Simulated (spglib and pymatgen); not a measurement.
**SrLaNiO4: one structure**

Space group I4mm (No. 107); a = b = 3.864 Å, c = 12.473 Å, α = β = γ = 90.00°

| atom | site | symmetry | x | y | z |
|---|---|---|---|---|---|
| Sr | 2a | 4mm | 0.0000 | 0.0000 | 0.3601 |
| La | 2a | 4mm | 0.0000 | 0.0000 | 0.6394 |
| Ni | 2a | 4mm | 0.0000 | 0.0000 | 0.9968 |
| O | 2a | 4mm | 0.0000 | 0.0000 | 0.1632 |
| O | 2a | 4mm | 0.0000 | 0.0000 | 0.8287 |
| O | 4b | 2mm. | 0.0000 | 0.5000 | 0.0059 |

Task: Which lines does a powder of this crystal give with Cu Kα radiation (λ = 1.54184 Å)?

Result: Simulated powder pattern, Cu Kα, λ = 1.54184 Å (kinematic, ideal powder, no thermal factors, no anomalous dispersion; the 30 strongest lines at most, above 1 %, up to 2θ = 90°):

| 2θ (°) | I/Imax (%) | hkl |
|---|---|---|
| 14.20 | 13 | (002) |
| 24.11 | 18 | (101) |
| 28.63 | 9.8 | (004) |
| 31.61 | 100 | (103) |
| 32.78 | 73 | (110) |
| 35.88 | 3.1 | (112) |
| 43.16 | 20 | (105) |
| 43.53 | 12 | (006) |
| 44.07 | 28 | (114) |
| 47.03 | 38 | (200) |
| 49.38 | 1.9 | (202) |
| 53.54 | 4.7 | (211) |
| 55.55 | 14 | (116) |
| 55.99 | 6.4 | (204) |
| 56.90 | 7.4 | (107) |
| 57.78 | 37 | (213) |
| 59.27 | 4.6 | (008) |
| 65.74 | 10 | (215) |
| 66.01 | 12 | (206) |
| 68.71 | 11 | (220) |
| 69.40 | 7.1 | (118) |
| 76.06 | 2.8 | (224) |
| 76.84 | 6.6 | (217) |
| 77.60 | 7.9 | (303) |
| 78.24 | 11 | (310) |
| 78.90 | 7.8 | (208) |
| 84.69 | 2.5 | (305) |
| 84.95 | 5.9 | (226) |
| 85.32 | 7.8 | (314) |
| 85.60 | 2.6 | (1 1 10) |

The structure is the DFT-relaxed one (GGA, GGA+U or r2SCAN) of Materials Project entry mp-1218155. Analysis: spglib and pymatgen, 0.01 Å.
